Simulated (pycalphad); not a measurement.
Source of the numbers: pycalphad with the COST 507 light-alloy database (1999); pressure 1 atm. The database dates from 1999; later assessments differ in places, in temperatures and in the compounds included. Amounts are mole fractions of atoms. Diffusion is slow at the low end, where real alloys seldom reach equilibrium.

Give the equilibrium state of Mg-0.32Zn-0.86Cu (at.%) at 627 °C.

hcp, fraction 0.589, with 0.05 Zn, 0.01 Cu at.%; liquid, fraction 0.411, with 0.70 Zn, 2.1 Cu at.%.

Give the equilibrium state of Mg-0.32Zn-0.86Cu (at.%) at 127 °C.

hcp, fraction 0.974, with 0.05 Zn, <0.01 Cu at.%; CUMG2, fraction 0.019, with no Zn, 33.3 Cu at.%; LAVES_C15, fraction 0.008, with 35.8 Zn, 30.9 Cu at.%.

Database names, with the compositions (at.%) that they take in these runs: CUMG2: Mg 67 Cu 33; LAVES_C15: Zn 33-36 Mg 33 Cu 30-33. An entry "none" or "no" means that the model of the phase leaves that element out.
